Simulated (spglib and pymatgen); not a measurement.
Total pair distribution g(r) of the ideal crystal, all pairs weighted alike, broadened by a Gaussian of σ = 0.08 Å:

| r (Å) | g(r) |
|---|---|
| 2.2 | 0.00 |
| 2.3 | 0.09 |
| 2.4 | 0.73 |
| 2.5 | 1.41 |
| 2.6 | 1.58 |
| 2.7 | 2.86 |
| 2.8 | 3.58 |
| 2.9 | 2.97 |
| 3.0 | 1.55 |
| 3.1 | 1.26 |
| 3.2 | 0.63 |
| 3.3 | 0.20 |
| 3.4 | 0.63 |
| 3.5 | 1.07 |
| 3.6 | 0.78 |
| 3.7 | 0.89 |
| 3.8 | 1.89 |
| 3.9 | 1.21 |
| 4.0 | 0.30 |
| 4.1 | 0.22 |
| 4.2 | 0.23 |
| 4.3 | 0.08 |
| 4.4 | 0.12 |
| 4.5 | 0.70 |
| 4.6 | 1.12 |
| 4.7 | 1.15 |
| 4.8 | 1.75 |
| 4.9 | 1.60 |
| 5.0 | 0.93 |
| 5.1 | 1.12 |
| 5.2 | 1.62 |
| 5.3 | 1.71 |
| 5.4 | 1.86 |
| 5.5 | 1.07 |
| 5.6 | 0.41 |
| 5.7 | 0.08 |
| 5.8 | 0.10 |
| 5.9 | 0.79 |
| 6.0 | 2.15 |

Task: To which candidate does the pair distribution belong?
A) Zr2CuGe4, Cmcm (No. 63), a = 3.8369 Å, b = 33.5588 Å, c = 3.8120 Å, α = β = γ = 90.00°
B) Zr5CuSn3, P6₃/mcm (No. 193), a = b = 8.6463 Å, c = 5.8787 Å, α = β = 90.00°, γ = 120.00°
C) Zr5CuSb3, P6₃/mcm (No. 193), a = b = 8.6096 Å, c = 5.8322 Å, α = β = 90.00°, γ = 120.00°
D) Zr6Ni16Ge7, Fm-3m (No. 225), a = b = c = 11.5662 Å, α = β = γ = 90.00°

Result: A, Zr2CuGe4, Cmcm (No. 63), a = 3.8369 Å, b = 33.5588 Å, c = 3.8120 Å, α = β = γ = 90.00°

Other candidates: Zr5CuSb3, DFT-relaxed, Materials Project mp-1188208; Zr6Ni16Ge7, DFT-relaxed, Materials Project mp-672651; Zr5CuSn3, DFT-relaxed, Materials Project mp-1106301.

The structure is the DFT-relaxed one (GGA, GGA+U or r2SCAN) of Materials Project entry mp-18279. Worked out with spglib and pymatgen to 0.01 Å.
